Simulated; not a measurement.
# Li on Re(0001): change of the work function, part 4 of 5

How does Li on the hcp site change the work function of Re(0001) as the layer fills?

Plane-wave DFT, PBE, built-in PAW (the session's first sound run).

So far, work function, upper face (eV): step 2 (the clean slab) 4.98; step 3 (17 atoms, coverage 0.25 ML, cell 2x2) 2.19; step 4 (18 atoms, coverage 0.5 ML, cell 2x2) 2.38; step 5 (5 atoms, coverage 1 ML, cell 1x1) 3.81.

## 7. The slab at 0.25 ML, atoms frozen

This step: plane-wave DFT, PBE, built-in PAW.

System of this step: Li/Re(0001). The cell holds 17 atoms: 16 Re and 1 Li. Its edges and angles: a = 5.520 Å, b = 5.520 Å, c = 27.125 Å, α = 90.0°, β = 90.0°, γ = 60.0°. Vacuum lies along c.

To see where the charge goes, the covered slab, the bare substrate and the adsorbate layer are each run at the same frozen positions and on the same grid.

input.yaml

```yaml
crystal:
  lattice:
    - [5.5199999999, 0.0, 0.0]
    - [2.76, 4.7804602288, 0.0]
    - [0.0, 0.0, 27.1252563103]
  atoms:
    - { symbol: Re, position: [0.3333333333, 0.3333333333, 0.3317940998] }
    - { symbol: Re, position: [0.0, 0.0, 0.4139573788] }
    - { symbol: Re, position: [0.3333333333, 0.3333333333, 0.4998693126] }
    - { symbol: Re, position: [0.0, 0.0, 0.5790781701] }
    - { symbol: Re, position: [0.3333333333, 0.8333333333, 0.3317940998] }
    - { symbol: Re, position: [0.0, 0.5, 0.4139573788] }
    - { symbol: Re, position: [0.3325672405, 0.8337163798, 0.4996936684] }
    - { symbol: Re, position: [-0.0033489939, 0.5016744969, 0.5775633584] }
    - { symbol: Re, position: [0.8333333333, 0.3333333333, 0.3317940998] }
    - { symbol: Re, position: [0.5, 0.0, 0.4139573788] }
    - { symbol: Re, position: [0.8337163798, 0.3325672405, 0.4996936684] }
    - { symbol: Re, position: [0.5016744969, -0.0033489939, 0.5775633584] }
    - { symbol: Re, position: [0.8333333333, 0.8333333333, 0.3317940998] }
    - { symbol: Re, position: [0.5, 0.5, 0.4139573788] }
    - { symbol: Re, position: [0.8337163798, 0.8337163798, 0.4996936684] }
    - { symbol: Re, position: [0.5016744969, 0.5016744969, 0.5775633584] }
    - { symbol: Li, position: [0.3333333333, 0.3333333333, 0.661439139] }
kpoints:
  mp_grid: { grid: [6, 6, 1] }
hamiltonian:
  xc: pbe
scf:
  occupations: { method: fermi_dirac, width: 0.1 }
  convergence: { dr2_threshold: 1.0e-08 }
efield:
  axis: 3
  dipole_correction: true
  ramp_position: 0.97
  ramp_width: 0.06
output:
  write_potential: true
  write_density: true
  volumetric_format: npy
```

Launch:

```
> dft run input.yaml --threads 4 --pin off --max-ram 6144MiB --backend cpu --events-out ev --progress --plain --runs-dir out
```

Numbers of over 12 decimals in the logs are rounded to 6 here.

Log:

```text
[...]
Crystal: 17 atoms, lattice volume = 715.785 Å³
Basis set: ecut = 420 eV, 13945 PW (Γ)
Bands: 146, of which v1, the nominal top of the filled ones, is band 122 counted from 1 (121 counted from 0)
Symmetry: 6 space group operations
[...]
k-points: 7 of 36 (time reversal used)
[...]
SCF iter   1: F=—  HF=-174086.030591 eV  |F-HF|=—  |Δ(HF+E_count)|=         —  Δρ=6.48e-3  dr2=1.01e0  ethr=1.77e-3  p=0.526 e·Å  D=1.33e-1 V/Å  ΔV_dip=-3.60 eV  dr2_dipole=4.60e-1  V_vac-E_F(+/−)=1.50/5.10 eV  ⟨swp⟩=9.3  Hψ=4883  notcnv=0
[...]
SCF iter  10: F=-174086.007410 eV  HF=-174086.007410 eV  |F-HF|=3.20e-10  |Δ(HF+E_count)|=   1.59e-8  Δρ=3.13e-7  dr2=1.63e-9  ethr=4.12e-12  p=0.421 e·Å  D=1.07e-1 V/Å  ΔV_dip=-2.89 eV  dr2_dipole=1.52e-11  V_vac-E_F(+/−)=2.20/5.09 eV  ⟨swp⟩=3.6  Hψ=2206  notcnv=0
SCF 1 converged in 10 iterations: F = -174086.007410 eV  dr2 = 1.63e-9
[...]
SCF converged after 10 iterations
Free energy (F): -174086.007410 eV
[...]
Internal energy: -174085.624514 eV  (E = F + TS)
E sigma→0 (E₀):  -174085.815962 eV
Entropy (-TS):   -0.382897 eV (-22.523 meV/atom)
Fermi energy:    5.645249 eV
Dipole field:    D = 0.106501 V/Å  (p = 0.421284 e·Å, saw-weighted, corrected)
Work function:   Φ+ = 2.1980 eV   Φ− = 5.0869 eV
[...]
--- Band table (eV; the first three rows and the last of 7) ---
  k-point 0: bands = [... 118 lower, 6.2210, 6.3554, 6.3554, 6.5276, 6.5276, 7.0207, 7.4284, 7.4284, ... 20 higher]
  k-point 1: bands = [... 118 lower, 5.7974, 5.9040, 5.9222, 6.3569, 6.4005, 6.6082, 6.6120, 6.6471, ... 20 higher]
  k-point 2: bands = [... 118 lower, 5.1908, 5.2412, 5.2514, 5.2546, 5.4502, 5.5582, 6.2014, 6.3510, ... 20 higher]
  k-point 6: bands = [... 118 lower, 5.3452, 5.3495, 5.4868, 5.6857, 5.6893, 5.6899, 6.0583, 6.1066, ... 20 higher]
```

It took 32 s on 4 threads of Arm Neoverse V1, shared host; peak memory 2.4 GiB; 2.1 min of CPU time.

This step gave:

| Quantity | Value |
| --- | --- |
| energy at zero smearing | -174085.8160 eV |
| work function, upper face | 2.198 eV |
| work function, lower face | 5.087 eV |
| dipole along the normal | 0.4213 e·Å |
| step between the vacuum levels | -2.889 eV |

The work function of the upper face is 2.20 eV.

## 8. The substrate of the 0.25 ML cell alone

System of this step: Li/Re(0001), substrate alone, atoms held. The cell holds 16 atoms: 16 Re. Cell: a = 5.520 Å, b = 5.520 Å, c = 27.125 Å, α = 90.0°, β = 90.0°, γ = 60.0°. Vacuum lies along c.

The second part, atoms unmoved.

input.yaml, as its differences from that of step 7:

```diff
@@ -22,3 +22,2 @@
     - { symbol: Re, position: [0.5016744969, 0.5016744969, 0.5775633584] }
-    - { symbol: Li, position: [0.3333333333, 0.3333333333, 0.661439139] }
 kpoints:
```

Log:

```text
[...]
Crystal: 16 atoms, lattice volume = 715.785 Å³
Basis set: ecut = 420 eV, 13945 PW (Γ)
Bands: 144, of which v1, the nominal top of the filled ones, is band 120 counted from 1 (119 counted from 0)
Symmetry: 6 space group operations
[...]
k-points: 7 of 36 (time reversal used)
[...]
SCF iter   1: F=—  HF=-173880.613796 eV  |F-HF|=—  |Δ(HF+E_count)|=         —  Δρ=6.36e-3  dr2=1.09e0  ethr=1.77e-3  p=0.024 e·Å  D=6.04e-3 V/Å  ΔV_dip=-0.16 eV  dr2_dipole=1.04e-1  V_vac-E_F(+/−)=4.98/5.14 eV  ⟨swp⟩=9.9  Hψ=5105  notcnv=0
[...]
SCF iter  10: F=-173880.568180 eV  HF=-173880.568180 eV  |F-HF|=8.15e-10  |Δ(HF+E_count)|=   9.60e-9  Δρ=2.81e-7  dr2=7.93e-10  ethr=4.17e-12  p=0.020 e·Å  D=5.11e-3 V/Å  ΔV_dip=-0.14 eV  dr2_dipole=7.06e-11  V_vac-E_F(+/−)=4.99/5.13 eV  ⟨swp⟩=2.6  Hψ=1901  notcnv=0
SCF 1 converged in 10 iterations: F = -173880.568180 eV  dr2 = 7.93e-10
[...]
SCF converged after 10 iterations
Free energy (F): -173880.568180 eV
[...]
Internal energy: -173880.148304 eV  (E = F + TS)
E sigma→0 (E₀):  -173880.358242 eV
Entropy (-TS):   -0.419876 eV (-26.242 meV/atom)
Fermi energy:    4.563774 eV
Dipole field:    D = 0.005104 V/Å  (p = 0.020191 e·Å, saw-weighted, corrected)
Work function:   Φ+ = 4.9899 eV   Φ− = 5.1284 eV
[...]
--- Band table (eV; the first three rows and the last of 7) ---
  k-point 0: bands = [... 116 lower, 5.2206, 5.3962, 5.3962, 5.3986, 5.4805, 5.4805, 6.4593, 6.4593, ... 20 higher]
  k-point 1: bands = [... 116 lower, 4.6048, 4.8944, 4.9575, 4.9622, 5.3550, 5.3909, 5.6239, 5.6322, ... 20 higher]
  k-point 2: bands = [... 116 lower, 4.1771, 4.1939, 4.1985, 4.2162, 4.2329, 4.4017, 4.5070, 5.3112, ... 20 higher]
  k-point 6: bands = [... 116 lower, 4.3002, 4.3013, 4.3154, 4.4271, 4.8095, 4.8177, 4.8318, 5.3138, ... 20 higher]
```

Run time: 30 s. Hardware: 4 threads; peak memory 2.3 GiB.

This step gave:

```yaml
energy_at_zero_smearing: -173880.3582 eV
work_function_upper_face: 4.990 eV
work_function_lower_face: 5.128 eV
dipole_along_the_normal: 0.02019 e·Å
step_between_the_vacuum_levels: -0.1385 eV
```

The work function of the upper face is 4.99 eV.

## 9. The adsorbate layer of the 0.25 ML cell alone

System of this step: Li/Re(0001), adsorbate layer alone, atoms held. The cell holds 1 atom: 1 Li. Its edges and angles: a = 5.520 Å, b = 5.520 Å, c = 27.125 Å, α = 90.0°, β = 90.0°, γ = 60.0°. Vacuum lies along c.

The third part; a free layer of atoms may carry a moment, so spin is on.

input.yaml, the sections that differ from step 8:

```yaml
crystal:
  lattice:
    - [5.5199999999, 0.0, 0.0]
    - [2.76, 4.7804602288, 0.0]
    - [0.0, 0.0, 27.1252563103]
  atoms:
    - { symbol: Li, position: [0.3333333333, 0.3333333333, 0.661439139], spin: 1.0 }
magnetization:
  spin_polarized: true
# kpoints, hamiltonian, scf, efield, output: as in step 8
```

Log:

```text
[...]
Crystal: 1 atoms, lattice volume = 715.785 Å³
Basis set: ecut = 420 eV, 13945 PW (Γ)
Bands: 6, of which v1, the nominal top of the filled ones, is band 2 counted from 1 (1 counted from 0)
Symmetry: 12 space group operations
k-points: 7 of 36
[...]
Starting moments: Σ|m| = 1 μB on 1 of 1 site
[...]
SCF iter   7: F=—  HF=-203.249787 eV  |F-HF|=—  |Δ(HF+E_count)|=   1.45e-2  Δρ=2.07e-3 (↑2.06e-3 ↓2.07e-3)  dr2=5.82e-7  dr2_m=2.80e-2  M=0.083 μB ∫|m|=0.083 μB  β_m=0.46  ethr=2.38e-8  p=0.000 e·Å  D=4.65e-7 V/Å  ΔV_dip=-0.00 eV  dr2_dipole=3.97e-13  V_vac-E_F(+/−)=3.01/3.01 eV  ⟨swp⟩=3.1  Hψ=153  notcnv=0
[...]
spin-set hold released at iteration 7 (site moments contracting): the magnetisation degrees of freedom join the quasi-Newton model from the next iteration; the mixer history was flushed
SCF iter   8: F=—  HF=-203.258376 eV  |F-HF|=—  |Δ(HF+E_count)|=   8.59e-3  Δρ=1.15e-3 (↑1.15e-3 ↓1.15e-3)  dr2=1.67e-6  dr2_m=8.65e-3  M=0.062 μB ∫|m|=0.062 μB  β_m=0.55  ethr=1.94e-8  p=0.000 e·Å  D=5.99e-7 V/Å  ΔV_dip=-0.00 eV  dr2_dipole=2.07e-14  V_vac-E_F(+/−)=3.01/3.01 eV  ⟨swp⟩=3.0  Hψ=136  notcnv=0  κ⁻¹=1.0e0(r=1)
density mixer auto → broyden: gapped, with few screened modes (density of states about μ 0.90 of a free-electron gas's, 8 screened modes)
SCF iter   9: F=—  HF=-203.264738 eV  |F-HF|=—  |Δ(HF+E_count)|=   6.36e-3  Δρ=6.14e-5 (↑6.14e-5 ↓5.72e-5)  dr2=1.79e-6  dr2_m=2.30e-5  M=0.026 μB ∫|m|=0.026 μB  β_m=1.20  ethr=1.94e-8  p=0.000 e·Å  D=6.68e-7 V/Å  ΔV_dip=-0.00 eV  dr2_dipole=2.49e-15  V_vac-E_F(+/−)=3.01/3.01 eV  ⟨swp⟩=3.6  Hψ=161  notcnv=0  κ⁻¹=1.8e-4(r=2)
[...]
SCF iter  15: F=-203.267034 eV  HF=-203.267034 eV  |F-HF|=3.32e-10  |Δ(HF+E_count)|=   4.35e-8  Δρ=1.23e-8 (↑1.23e-8 ↓1.07e-8)  dr2=5.22e-13  dr2_m=8.16e-13  M=-0.000 μB ∫|m|=0.000 μB  ethr=1.00e-12  p=0.000 e·Å  D=6.76e-7 V/Å  ΔV_dip=-0.00 eV  dr2_dipole=2.48e-17  V_vac-E_F(+/−)=3.02/3.02 eV  ⟨swp⟩=3.2  Hψ=247  notcnv=0
SCF 1 converged in 15 iterations: F = -203.267034 eV  dr2 = 5.22e-13
[...]
WARN: the starting moments were not kept: the SCF closed with an absolute magnetisation of 4.8e-6 μB, where they sum to 1 μB in size (1 site). That is at most 0.1 of that sum. Measured as dr2_m measures the in/out step, that magnetisation stands 6.0e-13 eV from none, at or under the dr2_threshold of 1.0e-8 eV: it is no larger than a step whose dr2_m would equal this threshold. The system may hold no moment; this SCF  [...]
[...]
this state was not tested for a lower state beside it, because the mixer in use, unlike msr1, does not test its closes by its own steps (another_mixer; see scf.mixing.algorithm and scf.lower_state_search)
SCF converged after 15 iterations
Magnetization: -0.0000 μB (1.5000 up, 1.5000 down)
Absolute magnetization: 0.0000 μB (∫|ρ↑−ρ↓|, with the PAW one-centre terms)
[...]
Per-site moments (μB) at R_I (Å): [(-3.627406423824593e-6, 2.277000)]
Free energy (F): -203.267034 eV
[...]
Internal energy: -203.230807 eV  (E = F + TS)
E sigma→0 (E₀):  -203.248921 eV
Entropy (-TS):   -0.036227 eV (-36.227 meV/atom)
Fermi energy:    -2.803735 eV
Dipole field:    D = 0.000001 V/Å  (p = 0.000003 e·Å, saw-weighted, corrected)
Work function:   Φ+ = 3.0181 eV   Φ− = 3.0181 eV
[...]
--- Band table (eV; the first three rows and the last of 14) ---
[...]
```

Elapsed: 4.1 s, on 4 threads; peak memory 0.73 GiB.

This step gave:

```yaml
energy_at_zero_smearing: -203.2489 eV
work_function_upper_face: 3.018 eV
dipole_along_the_normal: 2.66e-6 e·Å
```

At this spacing and smearing the free layer keeps no moment.

## 10. Density difference at 0.25 ML

This step: plane-wave DFT, PBE, built-in PAW; density difference on adsorption.

The densities of the parts are taken from that of the whole and averaged over planes; the first moment of what is left gives the step in the potential.

This step gave:

```
largest charge moved                 : 0.009234 e/Å²
potential step from the moved charge : -2.750 eV
```

The electron density difference oscillates, so the rows of the table below give means over windows of 1 Å about each position, cut where the curve ends. Its maxima inside the range that stand out by 2 % of the span (Å: e/Å³): 8.5: 3.7e-4, 12.6: 2.7e-4, 13.7: 0.00104, 14.8: -2.6e-4, 15.7: 1.2e-4, 17.0: 0.0143. Its minima: 11.9: -2.8e-4, 13.1: -5.5e-4, 14.3: -7.5e-4, 15.4: -0.00247, 16.1: -0.00777, 18.8: -0.00566.

Planar mean, whole system less its parts. Table of electron density difference by z; means over each step:

| z (Å) | electron density difference (e/Å³) |
| --- | --- |
| 4 | -1.3e-7 |
| 5 | -1.5e-6 |
| 6 | -1.4e-5 |
| 7 | -7.7e-5 |
| 8 | 8.3e-6 |
| 9 | 1.1e-4 |
| 10 | -1.1e-5 |
| 11 | 1.8e-5 |
| 12 | -4.9e-5 |
| 13 | -1.5e-5 |
| 14 | -1.1e-5 |
| 15 | -0.00106 |
| 16 | -0.00261 |
| 17 | 0.0114 |
| 18 | 3.3e-4 |
| 19 | -0.00511 |
| 20 | -0.00230 |
| 21 | -5.3e-4 |
| 22 | -9.6e-5 |
| 23 | -1.5e-5 |
| 24 | -2.2e-6 |
| 25 | -2.9e-7 |

Planar mean, whole system less its parts. Table of electrons moved below z by z:

| z (Å) | electrons moved below z (e/Å²) |
| --- | --- |
| 5 | -5.9e-7 |
| 6 | -6.1e-6 |
| 7 | -4.6e-5 |
| 8 | -1.6e-4 |
| 9 | -2.2e-5 |
| 10 | 1.5e-5 |
| 11 | 4.5e-5 |
| 12 | -5.3e-5 |
| 13 | 2.1e-5 |
| 14 | 2.6e-4 |
| 15 | -3.0e-4 |
| 16 | -0.00258 |
| 17 | 0.00288 |
| 18 | 0.00919 |
| 19 | 0.00497 |
| 20 | 0.00128 |
| 21 | 2.4e-4 |
| 22 | 4.0e-5 |
| 23 | 6.1e-6 |
| 24 | 1.0e-6 |
| 25 | 3.1e-7 |

[end of part 4 of 5]

[Logs are printed without paths, hosts, clocks, repeated set-up lines and the standing remarks that a program may print on its own settings, such as how far it seeks lower states.]

[Hosts, paths, dates, database ids (printed as entryN), source tags and the programs' standing remarks are cut or masked in the printed files.]

[Maps of the electrostatic potential energy from the program leave out the sawtooth potential of an applied field or a dipole correction, so their vacuum need not be flat; planar profiles and work functions include it.]
